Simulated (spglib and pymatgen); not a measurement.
An unreduced description of a crystal follows.

```cif
data_Ni9Ti9
_chemical_formula_sum 'Ni9 Ti9'
_space_group_name_H-M_alt 'P 1'
_space_group_IT_number 1
_cell_length_a 8.96302
_cell_length_b 8.96301
_cell_length_c 7.21892
_cell_angle_alpha 143.650
_cell_angle_beta 113.747
_cell_angle_gamma 47.495
loop_
_space_group_symop_operation_xyz
  'x, y, z'
loop_
_atom_site_label
_atom_site_type_symbol
_atom_site_fract_x
_atom_site_fract_y
_atom_site_fract_z
_atom_site_occupancy
Ni1 Ni 0.46206 0.36058 0.00823 1
Ni2 Ni 0.46802 0.89242 0.90308 1
Ni3 Ni 0.14066 0.95626 0.66327 1
Ni4 Ni 0.77168 0.32524 0.31219 1
Ni5 Ni 0.80136 0.65842 0.33575 1
Ni6 Ni 0.13469 0.42443 0.76843 1
Ni7 Ni 0.83104 0.99160 0.35931 1
Ni8 Ni 0.49174 0.60518 0.94321 1
Ni9 Ni 0.11098 0.71166 0.72829 1
Ti1 Ti 0.78618 0.82464 0.83372 1
Ti2 Ti 0.81654 0.49220 0.83778 1
Ti3 Ti 0.46961 0.14121 0.47161 1
Ti4 Ti 0.45443 0.85431 0.51646 1
Ti5 Ti 0.14829 0.46253 0.15504 1
Ti6 Ti 0.13311 0.17563 0.19989 1
Ti7 Ti 0.13469 0.87637 0.22037 1
Ti8 Ti 0.46802 0.44048 0.45114 1
Ti9 Ti 0.80136 0.15842 0.83575 1
```

Question: What is the symmetry of this crystal? Give space group, standard cell and sites.

Answer: Trigonal, point group -3, Pearson symbol hP18; the primitive cell holds 18 atoms. Sites, in one of the equivalent choices of origin:

Space group P-3 (No. 147); a = b = 7.219 Å, c = 5.313 Å, α = β = 90.00°, γ = 120.00°

```tsv
atom	site	symmetry	x	y	z
Ti	1a	-3..	0.0000	0.0000	0.0000
Ti	2d	3..	0.3333	0.6667	0.0513
Ti	6g	1	0.0152	0.3469	0.3490
Ni	1b	-3..	0.0000	0.0000	0.5000
Ni	2d	3..	0.6667	0.3333	0.4007
Ni	6g	1	0.3393	0.3096	0.1371
```

Coordinates from mp-2716 of the Materials Project (computed, not measured). Worked out with spglib and pymatgen to 0.01 Å.
